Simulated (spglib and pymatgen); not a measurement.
## Na3LiTi2F12 in P-42₁c

```cif
data_F24Li2Na6Ti4
_chemical_formula_sum 'Na6 Li2 Ti4 F24'
_space_group_name_H-M_alt 'P-421c'
_space_group_IT_number 114
_space_group_name_Hall 'P -4 2n'
_cell_length_a 5.24058
_cell_length_b 5.24058
_cell_length_c 18.46334
_cell_angle_alpha 90.000
_cell_angle_beta 90.000
_cell_angle_gamma 90.000
loop_
_atom_site_label
_atom_site_type_symbol
_atom_site_symmetry_multiplicity
_atom_site_Wyckoff_symbol
_atom_site_fract_x
_atom_site_fract_y
_atom_site_fract_z
_atom_site_occupancy
Na1 Na 4 d 0.50000 0.00000 0.18919 1
Na2 Na 2 b 0.00000 0.00000 0.50000 1
Li1 Li 2 a 0.00000 0.00000 0.00000 1
Ti1 Ti 4 d 0.00000 0.50000 0.12442 1
F1 F 8 e 0.20950 0.20860 0.38356 1
F2 F 8 e 0.14733 0.29886 0.19752 1
F3 F 8 e 0.15026 0.28599 0.05104 1
```

### Question
Describe the stacking of atomic layers parallel to (100) and the surface mesh of an ideal cut.

### Answer
Surface mesh 5.241 Å × 18.463 Å, angle 90.0°, area 96.76 Å². The stacking repeats (up to a lateral shift) every 5.241 Å. Layers (atoms within 0.1 Å grouped), per mesh:

| layer | height (Å) | atoms | formal charge | gap to next (Å) |
|---|---|---|---|---|
| 1 | 0.00 | Li Na3 Ti2 | +12 | 0.78 |
| 2 | 0.78 | F2 | -2 | 0.31 |
| 3 | 1.09 | F4 | -4 | 0.44 |
| 4 | 1.53 | F4 | -4 | 0.31 |
| 5 | 1.84 | F2 | -2 | 0.78 |
| 6 | 2.62 | Li Na3 Ti2 | +12 | 0.78 |
| 7 | 3.40 | F2 | -2 | 0.31 |
| 8 | 3.71 | F4 | -4 | 0.44 |
| 9 | 4.15 | F4 | -4 | 0.31 |
| 10 | 4.46 | F2 | -2 | 0.78 |

With formal charges Na +1, Li +1, Ti +4, F -1: the layers are charged, but a repeat unit that starts at layer 4 has no dipole, Tasker type II (non-polar for that cut).

Coordinates from mp-1210400 of the Materials Project (computed, not measured). Analysis: spglib and pymatgen, 0.01 Å.
